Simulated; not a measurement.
Members of the series CXY, Y = chloro; each row names its spin state. Isolated molecules, 0 K electronic values unless said otherwise. One relaxed conformer stands for each flexible species; it need not be the lowest. Strings in code marks are SMILES.

Quantity: adiabatic spin-state energy, in eV. The DFT solution of `[CH]Cl`, `[SiH3][C]Cl`, `Cl[C]Cl`, `C#C[C]Cl`, `[AlH2][C]Cl` and `C=C[C]Cl` is unstable or spin-contaminated; the geometry comes from it.

Level 1: B3LYP/cc-pVTZ // PBE0-D3(BJ)/def2-TZVP
Level 2: BLYP/cc-pVTZ // PBE0-D3(BJ)/def2-TZVP
Level 3: PBE/cc-pVTZ // PBE0-D3(BJ)/def2-TZVP
Level 4: PBE0/cc-pVTZ // PBE0-D3(BJ)/def2-TZVP

```json
[
 {"species": "`[CH]Cl`: multiplicity 3 minus multiplicity 1", "level 2": "0.249", "level 3": "0.098", "level 4": "-0.041"},
 {"species": "`[SiH3][C]Cl`: multiplicity 3 minus multiplicity 1", "level 2": "-0.306", "level 3": "-0.410", "level 4": "-0.58"},
 {"species": "`B[C]Cl`: multiplicity 3 minus multiplicity 1", "level 2": "0.52", "level 3": "0.51", "level 4": "0.293"},
 {"species": "`Cl[C]Cl`: multiplicity 3 minus multiplicity 1", "level 2": "0.91", "level 3": "0.81", "level 4": "0.60"},
 {"species": "`C#C[C]Cl`: multiplicity 3 minus multiplicity 1", "level 2": "0.004", "level 3": "-0.114", "level 4": "-0.251"},
 {"species": "`[AlH2][C]Cl`: multiplicity 3 minus multiplicity 1", "level 2": "-0.51", "level 3": "-0.59", "level 4": "-0.77"},
 {"species": "`C=C[C]Cl`: multiplicity 3 minus multiplicity 1", "level 2": "0.032", "level 3": "-0.084", "level 4": "-0.255"}
]
```

Problem. What does level 1 give for each?

Solution. 
- `[CH]Cl`: multiplicity 3 minus multiplicity 1: 0.155
- `[SiH3][C]Cl`: multiplicity 3 minus multiplicity 1: -0.419
- `B[C]Cl`: multiplicity 3 minus multiplicity 1: 0.396
- `Cl[C]Cl`: multiplicity 3 minus multiplicity 1: 0.76
- `C#C[C]Cl`: multiplicity 3 minus multiplicity 1: -0.079
- `[AlH2][C]Cl`: multiplicity 3 minus multiplicity 1: -0.63
- `C=C[C]Cl`: multiplicity 3 minus multiplicity 1: -0.077
